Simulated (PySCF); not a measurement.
Gas-phase reaction: 2 AlCl2 + AlH3 + CH2Cl2 = Al(CH3)Cl2 + 2 AlHCl2

Method: PySCF energies plus ideal-gas RRHO corrections (1 bar). † marks an energy on the PBE0/def2-TZVP geometry and frequencies; other levels use their own. CCSD(T) freezes the core. 6-31G* has spherical d functions here. Open shells (unrestricted): AlCl2 (multiplicity 2); the rest are closed-shell singlets. B3LYP is the form with VWN-RPA correlation. Methyl groups turn as free rotors in Al(CH3)Cl2. AlH3, Al(CH3)Cl2, AlHCl2: computed as isolated molecules; such fragments, hydroxides, amides, oligomers or adducts are transient or little studied in the gas. CCSD(T) isn't extrapolated to the basis-set limit; its ΔH°(298 K) is -736.3 kJ in def2-SVP and -728.3 kJ in def2-TZVPP. The harmonic model lacks anharmonicity and excited electronic states, which grow with temperature; levels with a mode under 35 cm⁻¹ are left out.

ΔH° and ΔS° at 298 K: B3LYP/6-31G* -680 kJ, -147 J/K; BLYP/def2-TZVP† -674 kJ, -146 J/K; CCSD(T)/def2-SVP† -736 kJ, -146 J/K; HF/6-31G* -654 kJ, -147 J/K; PBE/def2-SVP -697 kJ, -146 J/K; PBE0/def2-SVP† -722 kJ, -146 J/K.

Problem. With the heat capacities included, give log10 K (1 bar) at 500, 600, 1000, 1600, 2500 K from B3LYP/6-31G*, BLYP/def2-TZVP†, CCSD(T)/def2-SVP†, HF/6-31G*, PBE/def2-SVP, PBE0/def2-SVP†.

Solution. 
| T (K) | B3LYP/6-31G* | BLYP/def2-TZVP† | CCSD(T)/def2-SVP† | HF/6-31G* | PBE/def2-SVP | PBE0/def2-SVP† |
|---|---|---|---|---|---|---|
| 500 | 63.4 | 62.8 | 69.4 | 60.7 | 65.2 | 67.9 |
| 600 | 51.6 | 51.1 | 56.6 | 49.4 | 53.1 | 55.3 |
| 1000 | 28.1 | 27.9 | 31.1 | 26.8 | 29.0 | 30.4 |
| 1600 | 15.0 | 14.8 | 16.9 | 14.1 | 15.5 | 16.4 |
| 2500 | 7.2 | 7.1 | 8.4 | 6.7 | 7.5 | 8.1 |
